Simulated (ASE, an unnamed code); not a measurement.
SiC (zinc blende; 3C polytype), cell Si32C32, started from the crystal, target 300 K and zero pressure, same cell contents at two levels. Level A: the machine-learned potential CHGNet 0.3.0 in ASE, 3.0 ps [in the run: it stayed crystalline; mean temperature 296 K (target 300 K)]. Level B: PBEsol in the unnamed code, 3.0 ps; it ended at a mean pressure of -0.2 GPa and 299 K.

The cell was prepared with CHGNet: settle: 1200 steps of 1.0 fs, 300 K, Langevin with a Berendsen-type barostat every 10 steps; hold: 300 steps, 300 K, NVT (Langevin) at the mean cell. DFT then ran 330 Langevin steps, with the cell rescaled towards the target pressure between stages. A crystal that survives a few picoseconds in a small periodic cell needn't be the stable phase at this temperature. Nuclei are classical, so zero-point motion is missing. On the run's last frame a denser k-mesh moved the forces by 0.033 eV/Å rms, the static pressure by -0.27 GPa and the free energy by -66 meV/atom, which is about how far such values are converged. Warnings of the run: stress scf threshold loose, symmetry auto disabled.

```
Item                                                                                                             Result
--------------------------------------------------  -------------------------------------------------------------------
volume per atom                                                                                                 10.5 Å³
density                                                                                                      3.17 g/cm³
first peak of g(C-C)                                                                                3.10 Å, height 11.9
first peak of g(C-Si)                                                                               1.90 Å, height 13.8
first minimum of g(C-Si)                                                   near 2.6 Å (within a stretch where g is nil)
first peak of g(Si-Si)                                                                              3.10 Å, height 10.7
coordination of C (to each level's first minimum)                                                   4.00 (4-fold 100 %)
coordination of Si (to each level's first minimum)                                                  4.00 (4-fold 100 %)
C-Si-C angle                                                              mean 109°, spread 4°, most frequent near 110°
Si-C-Si angle                                                             mean 109°, spread 4°, most frequent near 110°
state                                               no diffusion is seen within 3.0 ps, and the crystal keeps its order
```

Task: The machine-learned potential gave the values above. What does level B give for the same state?

Result: 
```yaml
volume_per_atom: 10.4 Å³
density: 3.20 g/cm³
first peak of g(C-C): 3.09 Å, height 14.0
first peak of g(C-Si): 1.89 Å, height 16.7
first minimum of g(C-Si): near 2.6 Å (within a stretch where g is nil)
first peak of g(Si-Si): 3.09 Å, height 15.1
coordination of C (to each level's first minimum): 4.00 (4-fold 100 %)
coordination of Si (to each level's first minimum): 4.00 (4-fold 100 %)
C-Si-C angle: mean 109°, spread 3°, most frequent near 110°
Si-C-Si angle: mean 109°, spread 3°, most frequent near 110°
state: no diffusion is seen within 3.0 ps, and the crystal keeps its order
```
